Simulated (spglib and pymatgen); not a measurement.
## Tb₅(In₂Ni)₂ in Pbam

Space group Pbam (No. 55); a = 8.091 Å, b = 18.103 Å, c = 3.597 Å, α = β = γ = 90.00°

| atom | site | symmetry | x | y | z |
|---|---|---|---|---|---|
| Tb | 2a | ..2/m | 0.0000 | 0.0000 | 0.0000 |
| Tb | 4g | ..m | 0.2462 | 0.2219 | 0.0000 |
| Tb | 4g | ..m | 0.1180 | 0.4124 | 0.0000 |
| In | 4h | ..m | 0.2943 | 0.0700 | 0.5000 |
| In | 4h | ..m | 0.4291 | 0.3478 | 0.5000 |
| Ni | 4h | ..m | 0.0238 | 0.3041 | 0.5000 |

Q: Generate every atomic position in the conventional cell.

A: 22 atoms, in fractional coordinates:

| atom | x | y | z |
|---|---|---|---|
| Tb | 0.0000 | 0.0000 | 0.0000 |
| Tb | 0.5000 | 0.5000 | 0.0000 |
| Tb | 0.2462 | 0.2219 | 0.0000 |
| Tb | 0.2538 | 0.7219 | 0.0000 |
| Tb | 0.7462 | 0.2781 | 0.0000 |
| Tb | 0.7538 | 0.7781 | 0.0000 |
| Tb | 0.1180 | 0.4124 | 0.0000 |
| Tb | 0.3820 | 0.9124 | 0.0000 |
| Tb | 0.6180 | 0.0876 | 0.0000 |
| Tb | 0.8820 | 0.5876 | 0.0000 |
| In | 0.2057 | 0.5700 | 0.5000 |
| In | 0.2943 | 0.0700 | 0.5000 |
| In | 0.7057 | 0.9300 | 0.5000 |
| In | 0.7943 | 0.4300 | 0.5000 |
| In | 0.0709 | 0.8478 | 0.5000 |
| In | 0.4291 | 0.3478 | 0.5000 |
| In | 0.5709 | 0.6522 | 0.5000 |
| In | 0.9291 | 0.1522 | 0.5000 |
| Ni | 0.0238 | 0.3041 | 0.5000 |
| Ni | 0.4762 | 0.8041 | 0.5000 |
| Ni | 0.5238 | 0.1959 | 0.5000 |
| Ni | 0.9762 | 0.6959 | 0.5000 |

Coordinates from mp-1191784 of the Materials Project (computed, not measured). (spglib and pymatgen; tolerance 0.01 Å.)
